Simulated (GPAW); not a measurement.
# Collinear magnetic orders of MnGePd with GPAW, part 2 of 2

Does MnGePd prefer parallel or opposed moments, or none?

GPAW 26.7.0; PBE; plane waves with GPAW's PAW setups, scalar-relativistic.

So far. Step 2 (Order 1, typed as ferro +++): After 17 cycles the largest moment stands at 3.34 μB.

**3. Run 2 (ferri ++-)**

Another pattern of signs weighs the neighbour shells otherwise.

File order2.py:

```python
import json
import numpy as np
from ase import Atoms
from ase.parallel import paropen, parprint
from gpaw import GPAW

atoms = Atoms(['Mn', 'Mn', 'Mn', 'Ge', 'Ge', 'Ge', 'Pd', 'Pd', 'Pd'],
    cell=[[6.639, 0.0, 0.0],
         [-3.3195, 5.74954266, 0.0],
         [0.0, 0.0, 3.577]],
    scaled_positions=[[0.59145, 0.0, 0.5],
         [0.40855, 0.40855, 0.5],
         [0.0, 0.59145, 0.5],
         [0.33333333, 0.66666667, 0.0],
         [0.66666667, 0.33333333, 0.0],
         [0.0, 0.0, 0.5],
         [0.25895, 0.0, 0.0],
         [0.74105, 0.74105, 0.0],
         [0.0, 0.25895, 0.0]],
    pbc=True,
    magmoms=[3.5, 3.5, -3.5, 0.0, 0.0, 0.0, 0.0, 0.0, 0.0])
atoms.calc = GPAW(mode={'name': 'pw', 'ecut': 550},
    xc='PBE',
    kpts={'size': (8, 8, 8), 'gamma': True},
    occupations={'name': 'fermi-dirac', 'width': 0.05},
    convergence={'density': 1e-05, 'energy': 1e-05},
    maxiter=200,
    symmetry={'tolerance': 1e-4},
    txt='order2.txt')
e = atoms.get_potential_energy(force_consistent=True)
res = {'free_energy': e, 'energy_sigma0': atoms.get_potential_energy(), 'fermi_energy': atoms.calc.get_fermi_level()}
res['moments'] = atoms.get_magnetic_moments().tolist()
res['total'] = atoms.get_magnetic_moment()
parprint('site moments (muB):', np.round(res['moments'], 3))
parprint(f"total moment: {res['total']:.3f} muB")
parprint(f'free energy: {e:.6f} eV')
atoms.calc.write('order2.gpw')
with paropen('results.json', 'w') as f:
    json.dump(res, f)
```

The run is started by

```bash
$ OMP_NUM_THREADS=1 mpirun -n 4 gpaw python order2.py > order2.log
```

What it wrote:

```text
site moments (muB): [ 3.278e+00  3.278e+00 -3.482e+00 -3.800e-02 -3.800e-02 -2.500e-02
 -3.700e-02 -3.700e-02 -2.000e-03]
total moment: 2.877 muB
free energy: -56.167771 eV

--- order2.txt ---
Input parameters:
  mode=PW(ecut=550),
  convergence={'density': 1e-05, 'energy': 1e-05},
  kpts=MonkhorstPack(size=(8, 8, 8), gamma=True),
  maxiter=200,
  occupations=Occupations(name='fermi-dirac', width=0.05),
  symmetry=Symmetry(tolerance=0.0001),
  xc=XC(name='PBE')

Diagonalizing LCAO Hamiltonian
Converting LCAO to pw mode

         Mn
                 Mn
            GeGe    PMn
           Pd        Ge
                Pd

Atoms  # Å, Bohr magnetons
|   | symbol |         x |        y |        z |    initial magnetic moments |
|---|--------|-----------|----------|----------|-----------------------------|
| 0 |     Mn |  3.926637 | 0.000000 | 1.788500 | ( 0.0000,  0.0000,  3.5000) |
| 1 |     Mn |  1.356182 | 2.348976 | 1.788500 | ( 0.0000,  0.0000,  3.5000) |
| 2 |     Mn | -1.963318 | 3.400567 | 1.788500 | ( 0.0000,  0.0000, -3.5000) |
| 3 |     Ge | -0.000000 | 3.833028 | 0.000000 | ( 0.0000,  0.0000,  0.0000) |
| 4 |     Ge |  3.319500 | 1.916514 | 0.000000 | ( 0.0000,  0.0000,  0.0000) |
| 5 |     Ge |  0.000000 | 0.000000 | 1.788500 | ( 0.0000,  0.0000,  0.0000) |
| 6 |     Pd |  1.719169 | 0.000000 | 0.000000 | ( 0.0000,  0.0000,  0.0000) |
| 7 |     Pd |  2.459915 | 4.260699 | 0.000000 | ( 0.0000,  0.0000,  0.0000) |
| 8 |     Pd | -0.859585 | 1.488844 | 0.000000 | ( 0.0000,  0.0000,  0.0000) |

Unit cell  # Å
| periodic |         x |        y |        z |  lengths |     angles |
|----------|-----------|----------|----------|----------|------------|
|      yes |  6.639000 | 0.000000 | 0.000000 | 6.639000 |  90.000000 |
|      yes | -3.319500 | 5.749543 | 0.000000 | 6.639000 |  90.000000 |
|      yes |  0.000000 | 0.000000 | 3.577000 | 3.577000 | 120.000000 |

Number of symmetries: 4

BZ-sampling:
  Number of BZ points: 512
  Number of IBZ points: 105

  Monkhorst-Pack size: [8, 8, 8]
  Monkhorst-Pack shift: [0.0625, 0.0625, 0.0625]

Plane wave coefficients: 4018
Cutoff: 550.0 eV

Spin-components: 2 (collinear spins)
Bands:           70
Projectors:      51
Spin-degeneracy: 1
Datatype:        complex128

Parallelization:
  kpt:    4
  domain: 1
  band:   1

Density:
  Valence electrons: 105.0
  Components: 2
  Grid points: [36 36 20]
  Charge: 0.0  # |e|

Potential:
  Grid points: [36 36 20]

[... setups left out ...]
Reference energy: -677517.649930  # eV

eigensolver:
  PPCG
  Converge bands: occupied
  niter=2

density mixing:
  MSR1-Mixer
  Pratt-step length: 0.05
  Maximum mixing coefficient: 0.75
  Old densities: 10
  SVD Regularization: 0.005
  Good broyden scale: 1.0
  Trust region scale: 1.0
  Backstep threshold: 4.0
  History deletion threshold: 6.0
  Fourier metric: weight=20.0, sigma=0.015

occupation numbers:
  Fermi-Dirac:
    width: 0.0500  # eV

poisson solver:
  ecut: 4400.0  # eV

xc functional:
  name: PBE with 2 nearest neighbor stencil

convergence criteria:
- Maximum integral of absolute [dens]ity change: 1e-05 electrons / valence electron
- Maximum [total energy] change in last 3 cyles: 1e-05 eV / valence electron
- Maximum integral of absolute [eigenst]ate change: 4e-08 eV^2 / valence electron
maximum number of iterations: 200

SCF iterations
|iter     |      energy | eigst |  dens |  magmom |
|---------|-------------|-------|-------|---------|
|iter:   1|  -78.926257 | +0.60 |       |  +3.5052|
|iter:   2|  -58.509059 | -0.30 | -0.54 |  +3.4059|
|iter:   3|  -57.372879 | -1.40 | -1.13 |  +3.3760|
|iter:   4|  -56.128494 | -1.08 | -1.21 |  +3.2843|
|iter:   5|  -56.112164 | -2.10 | -1.50 |  +3.2023|
|iter:   6|  -56.121324 | -2.60 | -1.59 |  +3.1825|
|iter:   7|  -56.112820 | -2.44 | -1.61 |  +3.0320|
|iter:   8|  -56.132547 | -2.63 | -1.91 |  +2.9323|
|iter:   9|  -56.140662 | -3.03 | -2.41 |  +2.9057|
|iter:  10|  -56.139088 | -3.30 | -2.53 |  +2.8966|
|iter:  11|  -56.139071 | -3.93 | -2.65 |  +2.8869|
|iter:  12|  -56.138938c| -4.12 | -2.83 |  +2.8680|
|iter:  13|  -56.138987c| -5.07 | -3.45 |  +2.8697|
|iter:  14|  -56.138965c| -5.57 | -3.65 |  +2.8730|
|iter:  15|  -56.138971c| -6.08 | -4.02 |  +2.8759|
|iter:  16|  -56.138971c| -6.60 | -4.55 |  +2.8768|
|iter:  17|  -56.138972c| -6.99 | -4.88 |  +2.8774|
|iter:  18|  -56.138970c| -7.47c| -5.23c|  +2.8774|

Converged in 18 steps
Energy contributions relative to reference atoms: (reference = -677517.649930)

Energy contributions:
  Kinetic:          55.595884
  Coulomb:         -58.076681
  Zero:              0.134621
  External:          0.000000
  Xc:              -53.763993
  Entropy:          -0.057603
  Spinorbit:         0.000000
  ----------------------------
  Free energy:     -56.167771
  Extrapolated:    -56.138970

dipole moment: (-28.009467, -48.511024, -55.175117)  # |e|*Ang

Total magnetic moment: (0.000000, 0.000000, 2.877401)

Local magnetic moments
|        x |        y |         z |
|----------|----------|-----------|
| 0.000000 | 0.000000 |  3.278303 |  # Mn   0
| 0.000000 | 0.000000 |  3.278303 |  # Mn   1
| 0.000000 | 0.000000 | -3.481975 |  # Mn   2
| 0.000000 | 0.000000 | -0.038261 |  # Ge   3
| 0.000000 | 0.000000 | -0.038261 |  # Ge   4
| 0.000000 | 0.000000 | -0.025211 |  # Ge   5
| 0.000000 | 0.000000 | -0.036731 |  # Pd   6
| 0.000000 | 0.000000 | -0.036731 |  # Pd   7
| 0.000000 | 0.000000 | -0.002177 |  # Pd   8

Fermi level: 9.397
Eigenvalues  # (at kpt = [0.000, 0.000, 0.000])
| band index |      eig [eV] | occ [0-1] |      eig [eV] | occ [0-1] |
|------------|---------------|-----------|---------------|-----------|
|          0 |       -71.518 |     1.000 |       -71.717 |     1.000 |
|        ... |               |           |               |           |
|         44 |         7.312 |     1.000 |         7.357 |     1.000 |
|         45 |         7.430 |     1.000 |         7.612 |     1.000 |
|         46 |         7.546 |     1.000 |         7.638 |     1.000 |
|         47 |         7.560 |     1.000 |         7.732 |     1.000 |
|         48 |         7.636 |     1.000 |         9.326 |     0.803 |
|         49 |         7.725 |     1.000 |         9.390 |     0.533 |
|         50 |         7.776 |     1.000 |         9.429 |     0.344 |
|         51 |         7.839 |     1.000 |         9.643 |     0.007 |
|         52 |         7.944 |     1.000 |        10.001 |     0.000 |
|         53 |         9.563 |     0.035 |        10.194 |     0.000 |
|         54 |         9.674 |     0.004 |        10.321 |     0.000 |
|         55 |         9.860 |     0.000 |        10.400 |     0.000 |
|         56 |        10.321 |     0.000 |        10.527 |     0.000 |
|         57 |        10.468 |     0.000 |        10.722 |     0.000 |
|         58 |        10.525 |     0.000 |        10.929 |     0.000 |
|        ... |               |           |               |           |
|         69 |        18.086 |     0.000 |        18.492 |     0.000 |

No gap
No difference between direct/indirect transitions
```

Spin moment in the augmentation sphere by atom:

```
atom  spin moment in the augmentation sphere (μB)
 Mn1                                         3.28
 Mn2                                         3.28
 Mn3                                        -3.48
 Ge4                                        -0.04
 Ge5                                        -0.04
 Ge6                                        -0.03
 Pd7                                        -0.04
 Pd8                                        -0.04
 Pd9                                         0.00
```

Read from the output:

```yaml
magnetization: 2.877 μB
final_state: ferrimagnetic
```

It lies 170 meV a seeded atom over the first start, and its largest moment is 3.48 μB against 3.34 μB.

**4. Start 3: no spin polarisation**

This run holds no moments, which gives a state to set the others against.

nospin.py is the script of step 3 with these lines changed:

```diff
@@ -19,4 +19,3 @@
          [0.0, 0.25895, 0.0]],
-    pbc=True,
-    magmoms=[3.5, 3.5, -3.5, 0.0, 0.0, 0.0, 0.0, 0.0, 0.0])
+    pbc=True)
 atoms.calc = GPAW(mode={'name': 'pw', 'ecut': 550},
@@ -28,11 +27,7 @@
     symmetry={'tolerance': 1e-4},
-    txt='order2.txt')
+    txt='nospin.txt')
 e = atoms.get_potential_energy(force_consistent=True)
 res = {'free_energy': e, 'energy_sigma0': atoms.get_potential_energy(), 'fermi_energy': atoms.calc.get_fermi_level()}
-res['moments'] = atoms.get_magnetic_moments().tolist()
-res['total'] = atoms.get_magnetic_moment()
-parprint('site moments (muB):', np.round(res['moments'], 3))
-parprint(f"total moment: {res['total']:.3f} muB")
 parprint(f'free energy: {e:.6f} eV')
-atoms.calc.write('order2.gpw')
+atoms.calc.write('nospin.gpw')
 with paropen('results.json', 'w') as f:
```

The run is started by

```bash
$ OMP_NUM_THREADS=1 mpirun -n 4 gpaw python nospin.py > nospin.log
```

What it wrote:

```text
free energy: -53.025392 eV

--- nospin.txt ---
Input parameters:
  mode=PW(ecut=550),
  convergence={'density': 1e-05, 'energy': 1e-05},
  kpts=MonkhorstPack(size=(8, 8, 8), gamma=True),
  maxiter=200,
  occupations=Occupations(name='fermi-dirac', width=0.05),
  symmetry=Symmetry(tolerance=0.0001),
  xc=XC(name='PBE')

Diagonalizing LCAO Hamiltonian
Converting LCAO to pw mode

         Mn
                 Mn
[...]
|        ... |               |           |
|         45 |         8.167 |     2.000 |
|         46 |         8.223 |     2.000 |
|         47 |         8.473 |     2.000 |
|         48 |         8.473 |     2.000 |
[...]
|         58 |         9.793 |     0.000 |
|         59 |        12.684 |     0.000 |
|         60 |        13.230 |     0.000 |
|        ... |               |           |
|         66 |        15.675 |     0.000 |

No gap
No difference between direct/indirect transitions

[key lines of the parts left out:]
Free energy:     -53.025392
Converged in 18 steps
dipole moment: (-28.034360, -48.556935, -55.146702)  # |e|*Ang
Fermi level: 8.963
```

This step gave:

```
final state : non-magnetic (no spin polarisation)
```

It lies 1217 meV a seeded atom over the first start.

**5. Ranking**

These are free energies at a smearing of 0.05 eV, so its entropy term is in the differences. They are divided by the number of seeded atoms, so that cells of unlike size compare.

Orders:

| start | final state | typed order kept | energy over the lowest (meV a seeded atom) | largest site moment (μB) | net moment (μB a primitive cell) | mesh matched |
| --- | --- | --- | --- | --- | --- | --- |
| ferro +++ | ferromagnetic | yes | 0 | 3.335 | 9.785 | yes |
| ferri ++- | ferrimagnetic | yes | 169.8 | 3.482 | 2.877 | yes |
| no spin polarisation | non-magnetic | - | 1217 | 0 | 0 | yes |

**6. What came out**

```
lowest state found                 : ferromagnetic (typed ferro +++)
largest site moment                : 3.34 μB
next state                         : ferrimagnetic, 170 meV a seeded atom higher
energy gained by spin polarisation : 1217 meV a seeded atom
```

In words: The lowest state found is ferromagnetic, reached from the start ferro +++, with moments up to 3.34 μB. The next state costs 170 meV a seeded atom. Forming the largest moments gains far more than ordering them, so they should outlast the ordering temperature. This is the lowest of 3 finished starts, no proof of the ground state.

[Logs and program files are shortened in this print: banners, set-up blocks, solver, clock and traceback lines can be left out without a mark of their own.]

[Logs are printed without paths, hosts, clocks, repeated set-up lines and the standing remarks that a program may print on its own settings, such as how far it seeks lower states.]

[Hosts, paths, dates, database ids (printed as entryN), source tags and the programs' standing remarks are cut or masked in the printed files.]

[Where a cell is said to come from a database of computed structures, the database is the Materials Project.]
